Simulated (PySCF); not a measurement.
Gas-phase reaction: Ge3H8 + HF + SiHF3 = H3SiGeH3 + 2 GeH2F2

Method: PySCF energies plus ideal-gas RRHO corrections (1 bar). † marks an energy on the PBE0/def2-TZVP geometry and frequencies; other levels use their own. All species are closed-shell singlets. B3LYP is the form with VWN-RPA correlation. Ge: all electrons, no relativistic terms. GeH2F2: computed as isolated molecules; such fragments, hydroxides, amides, oligomers or adducts are transient or little studied in the gas. The harmonic model lacks anharmonicity and excited electronic states, which grow with temperature; levels with a mode under 35 cm⁻¹ are left out. Internal rotation in Ge3H8, H3SiGeH3 is treated as a harmonic vibration of one conformer, which makes the entropy rough.

ΔH° and ΔS° at 298 K: B3LYP/def2-TZVP† 212 kJ, 9 J/K; HF/def2-TZVP† 200 kJ, 9 J/K; M06-2X/def2-TZVP† 183 kJ, 9 J/K; PBE/def2-SVP 154 kJ, 7 J/K; r2SCAN/def2-TZVP† 222 kJ, 9 J/K.

Problem. With the heat capacities included, give log10 K (1 bar) at 600, 1000, 1600, 2000, 2500 K from B3LYP/def2-TZVP†, HF/def2-TZVP†, M06-2X/def2-TZVP†, PBE/def2-SVP, r2SCAN/def2-TZVP†.

Solution. 
| T (K) | B3LYP/def2-TZVP† | HF/def2-TZVP† | M06-2X/def2-TZVP† | PBE/def2-SVP | r2SCAN/def2-TZVP† |
|---|---|---|---|---|---|
| 600 | -18.1 | -17.1 | -15.5 | -13.2 | -18.9 |
| 1000 | -10.8 | -10.2 | -9.3 | -7.9 | -11.3 |
| 1600 | -6.8 | -6.4 | -5.8 | -5.0 | -7.1 |
| 2000 | -5.4 | -5.2 | -4.7 | -4.1 | -5.7 |
| 2500 | -4.4 | -4.1 | -3.8 | -3.3 | -4.6 |
